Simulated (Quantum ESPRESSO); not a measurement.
# How the smearing moves the magnetism of CrTe, part 2 of 3

How much do the magnetic results of CrTe hang on the smearing?

Quantum ESPRESSO 7.5; PBEsol with U = 3.5 eV on Cr d (ortho-atomic projectors); plane waves with GBRV 1.5 PBEsol potentials, no spin-orbit coupling (settings of the first rung).

So far, largest spin moment in the atom's sphere (μB): step 2 (rung 1, start ferro ++) 3.85; step 3 (rung 1, start antiferro +-) 3.79; step 4 (rung 2, start ferro ++) 3.87; step 5 (rung 2, start antiferro +-) 3.80.

## Step 6: Rung 3, start ferro ++

Contents of pw.in:

```
&CONTROL
  calculation = 'scf'
  prefix = 'pwscf'
  outdir = './tmp'
  pseudo_dir = './pseudo'
  disk_io = 'nowf'
/
&SYSTEM
  ibrav = 0
  nat = 4
  ntyp = 2
  ecutwfc = 40
  ecutrho = 280
  nbnd = 31
  occupations = 'smearing'
  smearing = 'fd'
  degauss = 0.00183747
  nspin = 2
  starting_magnetization(1) = 0.2143
  starting_magnetization(2) = 0
/
&ELECTRONS
  conv_thr = 8d-09
  electron_maxstep = 150
  mixing_beta = 0.3
/
ATOMIC_SPECIES
Cr     51.9961 cr_pbesol_v1.5.uspp.F.UPF
Te    127.6000 te_pbesol_v1.uspp.F.UPF
CELL_PARAMETERS bohr
   7.5229997021    0.0000000000    0.0000000000
  -3.7614998511    6.5151088548    0.0000000000
   0.0000000000    0.0000000000   11.7370889601
ATOMIC_POSITIONS crystal
Cr      0.0000000000    0.0000000000    0.0000000000
Cr      0.0000000000    0.0000000000    0.5000000000
Te      0.3333333333    0.6666666667    0.2500000000
Te      0.6666666667    0.3333333333    0.7500000000
K_POINTS automatic
6 6 6 0 0 0
HUBBARD {ortho-atomic}
U Cr-3d 3.5000
```

Started as:

```bash
> OMP_NUM_THREADS=1 mpirun -n 2 pw.x -nk 2 -in pw.in > pw.out
```

The program printed:

```text
     [... lines left out ...]
Program PWSCF v.7.5 starts
     [... lines left out ...]
     number of atoms/cell      =            4
     [... lines left out ...]
     number of electrons       =        40.00
     number of Kohn-Sham states=           31
     kinetic-energy cutoff     =      40.0000  Ry
     charge density cutoff     =     280.0000  Ry
     scf convergence threshold =      8.0E-09
     [... lines left out ...]
     24 Sym. Ops., with inversion, found (12 have fractional translation)
     [... lines left out ...]
     number of k points=    28  Fermi-Dirac smearing, width (Ry)=  0.0018
     [... lines left out ...]
     iteration # 12     ecut=    40.00 Ry     beta= 0.30
     [... lines left out ...]
     Magnetic moment per site  (integrated on atomic sphere of radius R)
     atom   1 (R=0.287)  charge= 12.6390  magn=  3.8639
     atom   2 (R=0.287)  charge= 12.6390  magn=  3.8639
     atom   3 (R=0.287)  charge=  3.4536  magn= -0.1889
     atom   4 (R=0.287)  charge=  3.4536  magn= -0.1889
     [... lines left out ...]
     Tr[ns(  1)] (up, down, total) =   4.42474  0.24222  4.66696
     [... lines left out ...]
     Tr[ns(  2)] (up, down, total) =   4.42474  0.24222  4.66696
     [... lines left out ...]
     the Fermi energy is    10.8935 ev
!    total energy              =    -403.41675084 Ry
     estimated scf accuracy    <          3.4E-09 Ry
     smearing contrib. (-TS)   =      -0.00031449 Ry
     [... lines left out ...]
     total magnetization       =     8.00 Bohr mag/cell
     absolute magnetization    =     8.96 Bohr mag/cell
     convergence has been achieved in  12 iterations
```

The job ended after 40 s (2 MPI ranks of Intel Xeon 6975P-C (Granite Rapids), shared host; peak memory 0.34 GiB).

Numbers from this step:

| Quantity | Value |
| --- | --- |
| magnetization | 8 μB |
| final state | ferromagnetic |
| largest moment | 3.864 μB |

## Step 7: Rung 3, start antiferro +-

Contents of pw.in:

```
&CONTROL
  calculation = 'scf'
  prefix = 'pwscf'
  outdir = './tmp'
  pseudo_dir = './pseudo'
  disk_io = 'nowf'
/
&SYSTEM
  ibrav = 0
  nat = 4
  ntyp = 3
  ecutwfc = 40
  ecutrho = 280
  nbnd = 28
  occupations = 'smearing'
  smearing = 'fd'
  degauss = 0.00183747
  nspin = 2
  starting_magnetization(1) = 0.2143
  starting_magnetization(2) = -0.2143
  starting_magnetization(3) = 0
/
&ELECTRONS
  conv_thr = 8d-09
  electron_maxstep = 150
  mixing_beta = 0.3
/
ATOMIC_SPECIES
Cr1    51.9961 cr_pbesol_v1.5.uspp.F.UPF
Cr2    51.9961 cr_pbesol_v1.5.uspp.F.UPF
Te    127.6000 te_pbesol_v1.uspp.F.UPF
CELL_PARAMETERS bohr
   7.5229997021    0.0000000000    0.0000000000
  -3.7614998511    6.5151088548    0.0000000000
   0.0000000000    0.0000000000   11.7370889601
ATOMIC_POSITIONS crystal
Cr1     0.0000000000    0.0000000000    0.0000000000
Cr2     0.0000000000    0.0000000000    0.5000000000
Te      0.3333333333    0.6666666667    0.2500000000
Te      0.6666666667    0.3333333333    0.7500000000
K_POINTS automatic
6 6 6 0 0 0
HUBBARD {ortho-atomic}
U Cr1-3d 3.5000
U Cr2-3d 3.5000
```

The program printed:

```text
     [... lines left out ...]
Program PWSCF v.7.5 starts
     [... lines left out ...]
     number of atoms/cell      =            4
     [... lines left out ...]
     number of electrons       =        40.00
     number of Kohn-Sham states=           28
     kinetic-energy cutoff     =      40.0000  Ry
     charge density cutoff     =     280.0000  Ry
     scf convergence threshold =      8.0E-09
     [... lines left out ...]
     12 Sym. Ops., with inversion, found
     [... lines left out ...]
     number of k points=    34  Fermi-Dirac smearing, width (Ry)=  0.0018
     [... lines left out ...]
     iteration # 14     ecut=    40.00 Ry     beta= 0.30
     [... lines left out ...]
     Magnetic moment per site  (integrated on atomic sphere of radius R)
     atom   1 (R=0.287)  charge= 12.6274  magn=  3.8076
     atom   2 (R=0.287)  charge= 12.6274  magn= -3.8075
     atom   3 (R=0.287)  charge=  3.4382  magn=  0.0000
     atom   4 (R=0.287)  charge=  3.4382  magn=  0.0000
     [... lines left out ...]
     Tr[ns(  1)] (up, down, total) =   4.38410  0.27714  4.66125
     [... lines left out ...]
     Tr[ns(  2)] (up, down, total) =   0.27721  4.38402  4.66123
     [... lines left out ...]
     the Fermi energy is    10.7130 ev
!    total energy              =    -403.38328626 Ry
     estimated scf accuracy    <          5.8E-09 Ry
     smearing contrib. (-TS)   =      -0.00055299 Ry
     [... lines left out ...]
     total magnetization       =     0.00 Bohr mag/cell
     absolute magnetization    =     8.52 Bohr mag/cell
     convergence has been achieved in  14 iterations
```

Elapsed: 54 s, on 2 MPI ranks; peak memory 0.47 GiB.

This step gave:

```yaml
magnetization: 0 μB
final_state: antiferromagnetic
largest_moment: 3.808 μB
```

## Step 8: Rung 4, start ferro ++

Contents of pw.in:

```
&CONTROL
  calculation = 'scf'
  prefix = 'pwscf'
  outdir = './tmp'
  pseudo_dir = './pseudo'
  disk_io = 'nowf'
/
&SYSTEM
  ibrav = 0
  nat = 4
  ntyp = 2
  ecutwfc = 40
  ecutrho = 280
  nbnd = 31
  occupations = 'smearing'
  smearing = 'gaussian'
  degauss = 0.00999582
  nspin = 2
  starting_magnetization(1) = 0.2143
  starting_magnetization(2) = 0
/
&ELECTRONS
  conv_thr = 8d-09
  electron_maxstep = 150
  mixing_beta = 0.3
/
ATOMIC_SPECIES
Cr     51.9961 cr_pbesol_v1.5.uspp.F.UPF
Te    127.6000 te_pbesol_v1.uspp.F.UPF
CELL_PARAMETERS bohr
   7.5229997021    0.0000000000    0.0000000000
  -3.7614998511    6.5151088548    0.0000000000
   0.0000000000    0.0000000000   11.7370889601
ATOMIC_POSITIONS crystal
Cr      0.0000000000    0.0000000000    0.0000000000
Cr      0.0000000000    0.0000000000    0.5000000000
Te      0.3333333333    0.6666666667    0.2500000000
Te      0.6666666667    0.3333333333    0.7500000000
K_POINTS automatic
6 6 6 0 0 0
HUBBARD {ortho-atomic}
U Cr-3d 3.5000
```

The program printed:

```text
     [... lines left out ...]
Program PWSCF v.7.5 starts
     [... lines left out ...]
     number of atoms/cell      =            4
     [... lines left out ...]
     number of electrons       =        40.00
     number of Kohn-Sham states=           31
     kinetic-energy cutoff     =      40.0000  Ry
     charge density cutoff     =     280.0000  Ry
     scf convergence threshold =      8.0E-09
     [... lines left out ...]
     24 Sym. Ops., with inversion, found (12 have fractional translation)
     [... lines left out ...]
     number of k points=    28  Gaussian smearing, width (Ry)=  0.0100
     [... lines left out ...]
     iteration # 12     ecut=    40.00 Ry     beta= 0.30
     [... lines left out ...]
     Magnetic moment per site  (integrated on atomic sphere of radius R)
     atom   1 (R=0.287)  charge= 12.6395  magn=  3.8651
     atom   2 (R=0.287)  charge= 12.6395  magn=  3.8651
     atom   3 (R=0.287)  charge=  3.4531  magn= -0.1903
     atom   4 (R=0.287)  charge=  3.4531  magn= -0.1903
     [... lines left out ...]
     Tr[ns(  1)] (up, down, total) =   4.42565  0.24186  4.66751
     [... lines left out ...]
     Tr[ns(  2)] (up, down, total) =   4.42565  0.24186  4.66751
     [... lines left out ...]
     the Fermi energy is    10.9014 ev
!    total energy              =    -403.41722838 Ry
     estimated scf accuracy    <          1.3E-09 Ry
     smearing contrib. (-TS)   =      -0.00110188 Ry
     [... lines left out ...]
     total magnetization       =     8.00 Bohr mag/cell
     absolute magnetization    =     8.97 Bohr mag/cell
     convergence has been achieved in  12 iterations
```

It took 39 s on 2 MPI ranks; peak memory 0.45 GiB.

This step gave:

* magnetization: 8 μB
* final state: ferromagnetic
* largest moment: 3.865 μB

## Step 9: Rung 4, start antiferro +-

Contents of pw.in:

```
&CONTROL
  calculation = 'scf'
  prefix = 'pwscf'
  outdir = './tmp'
  pseudo_dir = './pseudo'
  disk_io = 'nowf'
/
&SYSTEM
  ibrav = 0
  nat = 4
  ntyp = 3
  ecutwfc = 40
  ecutrho = 280
  nbnd = 28
  occupations = 'smearing'
  smearing = 'gaussian'
  degauss = 0.00999582
  nspin = 2
  starting_magnetization(1) = 0.2143
  starting_magnetization(2) = -0.2143
  starting_magnetization(3) = 0
/
&ELECTRONS
  conv_thr = 8d-09
  electron_maxstep = 150
  mixing_beta = 0.3
/
ATOMIC_SPECIES
Cr1    51.9961 cr_pbesol_v1.5.uspp.F.UPF
Cr2    51.9961 cr_pbesol_v1.5.uspp.F.UPF
Te    127.6000 te_pbesol_v1.uspp.F.UPF
CELL_PARAMETERS bohr
   7.5229997021    0.0000000000    0.0000000000
  -3.7614998511    6.5151088548    0.0000000000
   0.0000000000    0.0000000000   11.7370889601
ATOMIC_POSITIONS crystal
Cr1     0.0000000000    0.0000000000    0.0000000000
Cr2     0.0000000000    0.0000000000    0.5000000000
Te      0.3333333333    0.6666666667    0.2500000000
Te      0.6666666667    0.3333333333    0.7500000000
K_POINTS automatic
6 6 6 0 0 0
HUBBARD {ortho-atomic}
U Cr1-3d 3.5000
U Cr2-3d 3.5000
```

The program printed:

```text
     [... lines left out ...]
Program PWSCF v.7.5 starts
     [... lines left out ...]
     number of atoms/cell      =            4
     [... lines left out ...]
     number of electrons       =        40.00
     number of Kohn-Sham states=           28
     kinetic-energy cutoff     =      40.0000  Ry
     charge density cutoff     =     280.0000  Ry
     scf convergence threshold =      8.0E-09
     [... lines left out ...]
     12 Sym. Ops., with inversion, found
     [... lines left out ...]
     number of k points=    34  Gaussian smearing, width (Ry)=  0.0100
     [... lines left out ...]
     iteration # 14     ecut=    40.00 Ry     beta= 0.30
     [... lines left out ...]
     Magnetic moment per site  (integrated on atomic sphere of radius R)
     atom   1 (R=0.287)  charge= 12.6271  magn=  3.8064
     atom   2 (R=0.287)  charge= 12.6272  magn= -3.8063
     atom   3 (R=0.287)  charge=  3.4385  magn=  0.0000
     atom   4 (R=0.287)  charge=  3.4385  magn=  0.0000
     [... lines left out ...]
     Tr[ns(  1)] (up, down, total) =   4.38346  0.27779  4.66126
     [... lines left out ...]
     Tr[ns(  2)] (up, down, total) =   0.27784  4.38343  4.66127
     [... lines left out ...]
     the Fermi energy is    10.7167 ev
!    total energy              =    -403.38418551 Ry
     estimated scf accuracy    <          3.3E-09 Ry
     smearing contrib. (-TS)   =      -0.00225084 Ry
     [... lines left out ...]
     total magnetization       =     0.00 Bohr mag/cell
     absolute magnetization    =     8.52 Bohr mag/cell
     convergence has been achieved in  14 iterations
```

Elapsed: 53 s, on 2 MPI ranks; peak memory 0.48 GiB.

Read from the output:

```
magnetization  : 0 μB
final state    : antiferromagnetic
largest moment : 3.806 μB
```

## Step 10: Rung 5, start ferro ++

Contents of pw.in:

```
&CONTROL
  calculation = 'scf'
  prefix = 'pwscf'
  outdir = './tmp'
  pseudo_dir = './pseudo'
  disk_io = 'nowf'
/
&SYSTEM
  ibrav = 0
  nat = 4
  ntyp = 2
  ecutwfc = 40
  ecutrho = 280
  nbnd = 31
  occupations = 'smearing'
  smearing = 'mp'
  degauss = 0.01469973
  nspin = 2
  starting_magnetization(1) = 0.2143
  starting_magnetization(2) = 0
/
&ELECTRONS
  conv_thr = 8d-09
  electron_maxstep = 150
  mixing_beta = 0.3
/
ATOMIC_SPECIES
Cr     51.9961 cr_pbesol_v1.5.uspp.F.UPF
Te    127.6000 te_pbesol_v1.uspp.F.UPF
CELL_PARAMETERS bohr
   7.5229997021    0.0000000000    0.0000000000
  -3.7614998511    6.5151088548    0.0000000000
   0.0000000000    0.0000000000   11.7370889601
ATOMIC_POSITIONS crystal
Cr      0.0000000000    0.0000000000    0.0000000000
Cr      0.0000000000    0.0000000000    0.5000000000
Te      0.3333333333    0.6666666667    0.2500000000
Te      0.6666666667    0.3333333333    0.7500000000
K_POINTS automatic
6 6 6 0 0 0
HUBBARD {ortho-atomic}
U Cr-3d 3.5000
```

The program printed:

```text
     [... lines left out ...]
Program PWSCF v.7.5 starts
     [... lines left out ...]
     number of atoms/cell      =            4
     [... lines left out ...]
     number of electrons       =        40.00
     number of Kohn-Sham states=           31
     kinetic-energy cutoff     =      40.0000  Ry
     charge density cutoff     =     280.0000  Ry
     scf convergence threshold =      8.0E-09
     [... lines left out ...]
     24 Sym. Ops., with inversion, found (12 have fractional translation)
     [... lines left out ...]
     number of k points=    28  Methfessel-Paxton smearing, width (Ry)=  0.0147
     [... lines left out ...]
     iteration # 12     ecut=    40.00 Ry     beta= 0.30
     [... lines left out ...]
     Magnetic moment per site  (integrated on atomic sphere of radius R)
     atom   1 (R=0.287)  charge= 12.6395  magn=  3.8651
     atom   2 (R=0.287)  charge= 12.6395  magn=  3.8651
     atom   3 (R=0.287)  charge=  3.4532  magn= -0.1901
     atom   4 (R=0.287)  charge=  3.4532  magn= -0.1901
     [... lines left out ...]
     Tr[ns(  1)] (up, down, total) =   4.42576  0.24188  4.66764
     [... lines left out ...]
     Tr[ns(  2)] (up, down, total) =   4.42576  0.24188  4.66764
     [... lines left out ...]
     the Fermi energy is    10.9044 ev
!    total energy              =    -403.41673250 Ry
     estimated scf accuracy    <          2.7E-09 Ry
     smearing contrib. (-TS)   =      -0.00018682 Ry
     [... lines left out ...]
     total magnetization       =     8.00 Bohr mag/cell
     absolute magnetization    =     8.97 Bohr mag/cell
     convergence has been achieved in  12 iterations
```

Wall time 39 s (2 MPI ranks); peak memory 0.4 GiB; 78 s of CPU time.

This step gave:

| Quantity | Value |
| --- | --- |
| magnetization | 8 μB |
| final state | ferromagnetic |
| largest moment | 3.865 μB |

## Step 11: Rung 5, start antiferro +-

Contents of pw.in:

```
&CONTROL
  calculation = 'scf'
  prefix = 'pwscf'
  outdir = './tmp'
  pseudo_dir = './pseudo'
  disk_io = 'nowf'
/
&SYSTEM
  ibrav = 0
  nat = 4
  ntyp = 3
  ecutwfc = 40
  ecutrho = 280
  nbnd = 28
  occupations = 'smearing'
  smearing = 'mp'
  degauss = 0.01469973
  nspin = 2
  starting_magnetization(1) = 0.2143
  starting_magnetization(2) = -0.2143
  starting_magnetization(3) = 0
/
&ELECTRONS
  conv_thr = 8d-09
  electron_maxstep = 150
  mixing_beta = 0.3
/
ATOMIC_SPECIES
Cr1    51.9961 cr_pbesol_v1.5.uspp.F.UPF
Cr2    51.9961 cr_pbesol_v1.5.uspp.F.UPF
Te    127.6000 te_pbesol_v1.uspp.F.UPF
CELL_PARAMETERS bohr
   7.5229997021    0.0000000000    0.0000000000
  -3.7614998511    6.5151088548    0.0000000000
   0.0000000000    0.0000000000   11.7370889601
ATOMIC_POSITIONS crystal
Cr1     0.0000000000    0.0000000000    0.0000000000
Cr2     0.0000000000    0.0000000000    0.5000000000
Te      0.3333333333    0.6666666667    0.2500000000
Te      0.6666666667    0.3333333333    0.7500000000
K_POINTS automatic
6 6 6 0 0 0
HUBBARD {ortho-atomic}
U Cr1-3d 3.5000
U Cr2-3d 3.5000
```

The program printed:

```text
     [... lines left out ...]
Program PWSCF v.7.5 starts
     [... lines left out ...]
     number of atoms/cell      =            4
     [... lines left out ...]
     number of electrons       =        40.00
     number of Kohn-Sham states=           28
     kinetic-energy cutoff     =      40.0000  Ry
     charge density cutoff     =     280.0000  Ry
     scf convergence threshold =      8.0E-09
     [... lines left out ...]
     12 Sym. Ops., with inversion, found
     [... lines left out ...]
     number of k points=    34  Methfessel-Paxton smearing, width (Ry)=  0.0147
     [... lines left out ...]
     iteration # 13     ecut=    40.00 Ry     beta= 0.30
     [... lines left out ...]
     Magnetic moment per site  (integrated on atomic sphere of radius R)
     atom   1 (R=0.287)  charge= 12.6273  magn=  3.8074
     atom   2 (R=0.287)  charge= 12.6273  magn= -3.8073
     atom   3 (R=0.287)  charge=  3.4381  magn=  0.0000
     atom   4 (R=0.287)  charge=  3.4381  magn=  0.0000
     [... lines left out ...]
     Tr[ns(  1)] (up, down, total) =   4.38429  0.27727  4.66156
     [... lines left out ...]
     Tr[ns(  2)] (up, down, total) =   0.27734  4.38420  4.66154
     [... lines left out ...]
     the Fermi energy is    10.7154 ev
!    total energy              =    -403.38308859 Ry
     estimated scf accuracy    <          4.0E-09 Ry
     smearing contrib. (-TS)   =      -0.00017797 Ry
     [... lines left out ...]
     total magnetization       =     0.00 Bohr mag/cell
     absolute magnetization    =     8.52 Bohr mag/cell
     convergence has been achieved in  13 iterations
```

It took 49 s on 2 MPI ranks; peak memory 0.47 GiB.

Read from the output:

| Property | Result |
| --- | --- |
| magnetization | 0 μB |
| final state | antiferromagnetic |
| largest moment | 3.807 μB |

[end of part 2 of 3]

[Logs and program files are shortened in this print: banners, set-up blocks, solver, clock and traceback lines can be left out without a mark of their own.]

[Logs are printed without paths, hosts, clocks, repeated set-up lines and the standing remarks that a program may print on its own settings, such as how far it seeks lower states.]

[Hosts, paths, dates, database ids (printed as entryN), source tags and the programs' standing remarks are cut or masked in the printed files.]

[Where a cell is said to come from a database of computed structures, the database is the Materials Project.]
